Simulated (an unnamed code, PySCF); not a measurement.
SiClI₃, SMILES Cl[Si](I)(I)I. Atoms are numbered in the order given.

```xyz
5

Cl     0.0000     0.0000     2.5306
Si     0.0000     0.0000     0.4772
I     -1.9937    -1.1511    -0.3080
I      0.0000     2.3022    -0.3080
I      1.9937    -1.1511    -0.3080
```
Charge 0, spin multiplicity 1.

The structure is a stationary point at PBE0-D3(BJ)/def2-SVP. The def2 effective core potentials stand for the cores of I; spin–orbit coupling is left out.

Two levels are set side by side: PBE-D3(BJ)/def2-SVP (unnamed code) and PBE0-D3(BJ)/def2-SVP (unnamed code). Each level has its own optimised geometry; the coordinates shown are those of the second. Frequencies come from the Hessian of PySCF at each geometry. Differences are taken from unrounded values.

| quantity | PBE0-D3(BJ) |
|---|---|
| mean bond length (Å) | 2.338 |
| bond Cl1–Si2 (Å) | 2.053 |
| bond Si2–I3 (Å) | 2.432 |
| bond Si2–I4 (Å) | 2.432 |
| bond Si2–I5 (Å) | 2.432 |
| highest harmonic wavenumber (cm⁻¹) | 579 |
| mean harmonic wavenumber (cm⁻¹) | 242 |
| zero-point energy (kcal/mol) | 3.12 |

What does PBE-D3(BJ) give, and how far is it from PBE0-D3(BJ)? (Estimate from the structure and the level; the computed values follow.)


| quantity | PBE-D3(BJ) | PBE-D3(BJ) minus PBE0-D3(BJ) |
|---|---|---|
| mean bond length (Å) | 2.359 | 0.022 |
| bond Cl1–Si2 (Å) | 2.070 | 0.017 |
| bond Si2–I3 (Å) | 2.456 | 0.023 |
| bond Si2–I4 (Å) | 2.456 | 0.023 |
| bond Si2–I5 (Å) | 2.456 | 0.023 |
| highest harmonic wavenumber (cm⁻¹) | 554 | -24 |
| mean harmonic wavenumber (cm⁻¹) | 231 | -11 |
| zero-point energy (kcal/mol) | 2.97 | -0.15 |

GGA bonds tend to be longer and softer than those of functionals with exact exchange. Differences between two approximate levels are no errors against the true value.
